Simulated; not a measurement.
A geometry optimisation was started from the structure below. [Si(Me)3Cl]+ (intended: bonds 1 Cl–Si, 9 C–H, 3 C–Si), flat 2D drawing taken as the geometry.

```xyz
14

C     -1.9397     0.5110     0.0000
Si    -0.0001     0.5110     0.0000
C      1.9396     0.5110     0.0000
C     -0.0001    -1.4287     0.0000
Cl    -0.0001     2.4506     0.0000
H     -3.0253     0.5110     0.0000
H     -1.9397     1.5973     0.0000
H     -2.0721    -0.5671     0.0000
H      3.0259     0.5110     0.0000
H      1.9396     1.5965     0.0000
H      2.0720    -0.5671     0.0000
H     -0.0001    -2.5142     0.0000
H      1.0781    -1.5611     0.0000
H     -1.0781    -1.5611     0.0000
```
Charge +1, spin multiplicity 2.

The numbers are results of PBE0/def2-TZVP, unrestricted, not measurements.

After 102 energy evaluations the energy has fallen by 274.8 kcal/mol and it ends as a complex of C2H6ClSi + CH3 (closest contact C1···H14 2.3 Å, total charge +1). Against the intended bonding: No longer counted as bonds: C1–Si2 (1.94 → 4.53 Å). The end point (C1): very flat minimum (lowest mode 15 cm⁻¹; its symmetry is not resolved).

Final geometry:
```xyz
14

C     -3.0046    -0.0460    -0.7603
Si     1.2444     0.3725     0.7584
C      2.5029     0.5636    -0.5407
C     -0.0562    -0.8851     0.7822
Cl     1.2863     1.6857     2.2342
H     -2.6553     0.2302    -1.7464
H     -3.2982     0.7288    -0.0646
H     -3.3147    -1.0660    -0.5767
H      2.6387     1.6181    -0.7958
H      3.4623     0.1966    -0.1528
H      2.2421    -0.0151    -1.4293
H     -0.3798    -1.1163     1.7986
H      0.2661    -1.7890     0.2590
H     -0.9340    -0.4779     0.2342
```

Another start of this set ends 20.6 kcal/mol lower at this level (the intended structure, bonds 1 Cl–Si, 9 C–H, 3 C–Si; Cs). At the end point <S²> = 0.75. The run left the plane of its flat start without a push: numerical noise or an electronic solution of lower symmetry broke it. Which piece holds the charge and spin is not read from the run. Distances between the pieces and their soft modes are only loosely converged. Bonds are judged by distance (1.2 times the sum of covalent radii, 1.32 for bridging hydrogen, 1.5 where pieces are held stiffly; atoms across a flat four-ring of two O, N, S or halogen bridges, and doubly bridged s-block atoms, are not joined).
